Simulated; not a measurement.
**A self-consistent single point of CrNiAs (P-62m, 9 atoms in the cell) with the unnamed code**

Method of the run: LDA (PW92), default PAW files made with PBE (plane waves; the unnamed code).

This input was run:

Input for the unnamed code:
```yaml
# CrNiAs
crystal:
  lattice:
    - [6.205290, 0.000000, 0.000000]
    - [-3.102645, 5.373939, 0.000000]
    - [0.000000, 0.000000, 3.643630]
  atoms:
    - { symbol: Cr, position: [0.406900, 0.406900, 0.500000], spin: 3.0 }
    - { symbol: Cr, position: [0.000000, 0.593100, 0.500000], spin: 3.0 }
    - { symbol: Cr, position: [0.593100, 0.000000, 0.500000], spin: 3.0 }
    - { symbol: Ni, position: [0.746360, 0.746360, 0.000000] }
    - { symbol: Ni, position: [0.000000, 0.253640, 0.000000] }
    - { symbol: Ni, position: [0.253640, 0.000000, 0.000000] }
    - { symbol: As, position: [0.666667, 0.333333, 0.000000] }
    - { symbol: As, position: [0.333333, 0.666667, 0.000000] }
    - { symbol: As, position: [0.000000, 0.000000, 0.500000] }
basis:
  ecutwfc: 420.0 eV
kpoints:
  mp_grid: { grid: [4, 4, 6] }
hamiltonian:
  xc: lda
  pseudopotentials: { kind: paw }
magnetization:
  spin_polarized: true
scf:
  occupations: { method: cold, width: 0.1 eV }
output:
  forces: true
  eigenvalues: true
  stress: true
```

Output, abridged:

```
WARN the atoms were moved onto the symmetric positions of the space group found under crystal.symmetry.tolerance 1.0e-5 (fractional …
WARN dft: RAYON_NUM_THREADS=1 ignored (pool sized by the plan → 1); use --threads N
Pseudopotentials: kind: paw
Pseudopotential: Cr, paw, valence charge 14
Pseudopotential: Ni, paw, valence charge 18
Pseudopotential: As, paw, valence charge 15
Crystal: 9 atoms, lattice volume = 121.504 Å³
Basis set: ecut = 420 eV, 2335 PW (Γ)
Bands: 90, of which v1, the nominal top of the filled ones, is band 71 counted from 1 (70 counted from 0)
Symmetry: 12 space group operations
Space group: P-62m (ITA 189), of the structure as read, at distance tolerance 5.0e-5 Å
Magnetic group: BNS 189.221 (UNI 1451), of the structure as read, at distance tolerance 5.0e-5 Å
k-points: 16 of 96 (time reversal used)
PAW frozen core: Cr, regenerated for the run's functional, and the local potential with it
PAW frozen core: Ni, regenerated for the run's functional, and the local potential with it
PAW frozen core: As, regenerated for the run's functional, and the local potential with it
Initial density: superposition of atomic densities (chi_scale 0.1, normalization cell)
Starting moments: Σ|m| = 9 μB on 3 of 9 sites
Initial wavefunctions: pseudopotential atomic-orbital guess
Eigensolver: davidson
Functional: x = slater, c = lda
SCF iter   1: F=—  HF=-41609.555549 eV  |F-HF|=—  |Δ(HF+E_count)|=         —  Δρ=1.33e-1 (↑1.33e-1 ↓2.63e-2)  dr2=2.46e1  dr2_m=5.51e0  M=4.054 μB ∫|m|=4.366 μB  β_m=0.30  ethr=3.10e-3  ⟨swp⟩=5.8  Hψ=9296  notcnv=0  defer=6
Mixer restart at iter 1: flushing history
all-band conjugate gradients solve this SCF's bands
preconditioner: auto → Kerker (q_TF=auto, 2.797 Å⁻¹)
spin=Collinear: Kerker preconditioning applied to the charge; magnetization (m = ρ↑ − ρ↓) channel mixes plain (no charge-response kernel on spin).
SCF iter   2: F=—  HF=-41608.054764 eV  |F-HF|=—  |Δ(HF+E_count)|=    1.50e0  Δρ=3.69e-2 (↑3.69e-2 ↓2.78e-2)  dr2=7.45e0  dr2_m=1.45e-1  M=6.963 μB ∫|m|=7.354 μB  β_m=0.35  ethr=3.10e-3  ⟨swp⟩=2.9  Hψ=5609  notcnv=0  defer=300
   [... lines left out ...]
SCF iter  15: F=—  HF=-41611.380844 eV  |F-HF|=—  |Δ(HF+E_count)|=   7.97e-5  S|Δr|=    0.00e0  Δρ=1.50e-4 (↑1.50e-4 ↓5.91e-5)  dr2=1.12e-5  dr2_m=1.17e-5  M=8.688 μB ∫|m|=9.481 μB  β_m=0.41  ethr=2.71e-8  ⟨swp⟩=2.0  Hψ=4858  notcnv=0  defer=299
SCF iter  16: F=—  HF=-41611.380846 eV  |F-HF|=—  |Δ(HF+E_count)|=   1.56e-6  S|Δr|=    0.00e0  Δρ=3.45e-5 (↑3.34e-5 ↓3.45e-5)  dr2=4.67e-7  dr2_m=1.16e-6  M=8.689 μB ∫|m|=9.482 μB  β_m=0.65  ethr=7.94e-9  ⟨swp⟩=2.0  Hψ=3913  notcnv=0  defer=299
SCF iter  17: F=—  HF=-41611.380846 eV  |F-HF|=—  |Δ(HF+E_count)|=   2.07e-7  S|Δr|=    0.00e0  Δρ=1.17e-5 (↑1.15e-5 ↓1.17e-5)  dr2=6.33e-8  dr2_m=1.37e-7  M=8.689 μB ∫|m|=9.483 μB  β_m=0.69  ethr=7.09e-11  ⟨swp⟩=9.2  Hψ=13413  notcnv=0
SCF iter  18: F=-41611.380846 eV  HF=-41611.380846 eV  |F-HF|=5.25e-8  |Δ(HF+E_count)|=   1.40e-8  S|Δr|=    0.00e0  Δρ=6.30e-6 (↑6.30e-6 ↓1.67e-6)  dr2=5.33e-8  dr2_m=8.04e-9  M=8.689 μB ∫|m|=9.483 μB  ethr=4.49e-11  ⟨swp⟩=4.2  Hψ=8025  notcnv=0
SCF 1 converged in 18 iterations: F = -41611.380846 eV  dr2 = 5.33e-8
WARN: an SCF from ferrimagnetic starting moments (3.00, 3.00, -3.00, 0.00, 0.00, 0.00, 0.00, 0.00, 0.00 Bohr magnetons, atom by atom) was not made, by what the …
Stability not checked (fill_not_monotonic)
SCF converged after 18 iterations
Magnetization: 8.6890 μB (74.8445 up, 66.1555 down)
Absolute magnetization: 9.5009 μB (∫|ρ↑−ρ↓|, with the PAW one-centre terms)
Spin contamination: 0.4264 ħ² per cell (⟨S²⟩ above its minimum at these occupations)
Per-site moments (μB) at R_I (Å): [(2.6667377688223337, 1.04153467819023), (2.666737768822333, 1.0415346781902302), (2.6667377688223333, 1.0415346781902304), (0.05469503581831253, 0.9714207437203156), (0.05469503581831194, 0.9714207437203156), [...]
Free energy (F): -41611.380846 eV
Harris-Foulkes:  -41611.380846 eV  (|F-HF|=5.25e-8)
Internal energy: -41611.381472 eV  (E = F + TS)
E sigma→0 (E₀):  -41611.381055 eV
Entropy (-TS):   0.000626 eV (0.070 meV/atom)
Fermi energy:    16.374398 eV
--- Per-component energies (eV) ---
  E_band       = -1950.021380
  E_kinetic    = 2202.009686
  E_local      = -19662.050112  (includes V_loc(G=0)·N_el)
  E_nonlocal   = 200.039380
  E_hartree    = 9036.205422
  E_xc         = -905.386666
  E_vxc        = -1099.676653  (∫ρ·V_xc dr)
  E_paw        = -13401.492462  (= ΣΔE_a)
  E_vpaw       = -1662.773624  (= ΣTr[D̂ρ^β])
   [... lines left out ...]
--- Stress (GPa, compression-positive) ---
      -13.525019      -0.000000       0.000000
        0.000000     -13.525019       0.000000
        0.000000       0.000000     -12.830132
  P = ⅓ Tr σ = -13.2934 GPa (-132.934 kbar)
  The stress holds the Pulay correction. Without it, at fixed plane waves, as pw.x and ABINIT print it: P = -13.3780 GPa
--- Band table (eV; the first three rows and the last of 32) ---
  k-point 0 ↑: bands = ["-86.2123", "-86.2097", "-86.2097", "-55.5711", "-55.5671", "-55.5671", "-47.1435", "-47.1179", "-47.1179", "-47.0470", "-47.0470", "-47.0379", "-47.0028", "-46.9996", "-46.9996", "-27.3105", "-27.3056", "-27.3056", [...]
  k-point 1 ↑: bands = ["-86.2122", "-86.2097", "-86.2097", "-55.5710", "-55.5669", "-55.5669", "-47.1434", "-47.1179", "-47.1179", "-47.0470", "-47.0470", "-47.0379", "-47.0031", "-46.9999", "-46.9999", "-27.3138", "-27.3083", "-27.3083", [...]
  k-point 2 ↑: bands = ["-86.2122", "-86.2097", "-86.2097", "-55.5707", "-55.5667", "-55.5667", "-47.1433", "-47.1179", "-47.1179", "-47.0470", "-47.0470", "-47.0378", "-47.0037", "-47.0003", "-47.0003", "-27.3204", "-27.3136", "-27.3136", [...]
  k-point 15 ↓: bands = ["-86.1293", "-86.1268", "-86.1268", "-52.8105", "-52.8090", "-52.8075", "-47.0611", "-47.0360", "-47.0360", "-46.9816", "-46.9816", "-46.9723", "-46.9147", "-46.9113", "-46.9113", "-24.6568", "-24.6539", "-24.6511", [...]
```

The run converged in 18 iterations.

The starting cell comes from a database of computed structures (which also holds hypothetical and non-ambient phases and stackings), without a prior relaxation at this level. The magnetic order is the one reached from the typed start; others were not searched systematically. The program warned that, by what it read of turns of the moments, another magnetic order lies lower. With a pressure of about -13 GPa the cell is away from its equilibrium volume at this level. The unnamed code's pressure includes its estimate of the finite-basis (Pulay) stress.

Cost on one core of a shared machine: roughly 40 s.
